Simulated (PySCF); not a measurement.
Gas-phase reaction: In(CH3)3 + 4 O + C2H2 (acetylene) ⇌ InCH3 + 4 HCHO (formaldehyde)

Computed with PySCF and rigid-rotor harmonic-oscillator thermochemistry at 1 bar. † marks an energy on the PBE0/def2-TZVP geometry and frequencies; other levels use their own. MP2 freezes the core. Open shells (unrestricted): O (multiplicity 3, electronic degeneracy 9); the rest are closed-shell singlets. Spin-orbit splitting is ignored; it lowers the true energy and changes the entropy of O. In: scalar-relativistic def2 core potential, no spin-orbit coupling. Methyl groups turn as free rotors in In(CH3)3. InCH3: computed as isolated molecules; such fragments, hydroxides, amides, oligomers or adducts are transient or little studied in the gas. MP2 isn't extrapolated to the basis-set limit; its ΔH°(298 K) is -1568.2 kJ in def2-SVP and -1615.4 kJ in def2-TZVPP. The harmonic model lacks anharmonicity and excited electronic states, which grow with temperature; levels with a mode under 35 cm⁻¹ are left out. Soft modes under 120 cm⁻¹ make the harmonic entropy rough for In(CH3)3.

```json
[
 {"level": "MP2/def2-TZVPP†", "ΔE electronic, kJ": "-1631", "ΔH°(298 K), kJ": "-1615", "ΔS°(298 K), J/K": "-84", "ΔG°(600 K), kJ": "-1559"},
 {"level": "PBE/def2-SVP", "ΔE electronic, kJ": "-1796", "ΔH°(298 K), kJ": "-1785", "ΔS°(298 K), J/K": "-85", "ΔG°(600 K), kJ": "-1728"},
 {"level": "PBE/def2-TZVP†", "ΔE electronic, kJ": "-1744", "ΔH°(298 K), kJ": "-1729", "ΔS°(298 K), J/K": "-84", "ΔG°(600 K), kJ": "-1672"},
 {"level": "PBE0/def2-SVP†", "ΔE electronic, kJ": "-1614", "ΔH°(298 K), kJ": "-1599", "ΔS°(298 K), J/K": "-84", "ΔG°(600 K), kJ": "-1542"},
 {"level": "r2SCAN/def2-TZVP†", "ΔE electronic, kJ": "-1592", "ΔH°(298 K), kJ": "-1576", "ΔS°(298 K), J/K": "-84", "ΔG°(600 K), kJ": "-1520"},
 {"level": "ωB97X-V/def2-TZVP†", "ΔE electronic, kJ": "-1592", "ΔH°(298 K), kJ": "-1577", "ΔS°(298 K), J/K": "-84", "ΔG°(600 K), kJ": "-1520"}
]
```
ΔH° is lowest at PBE/def2-SVP and highest at r2SCAN/def2-TZVP†. No reference value is set beside these.
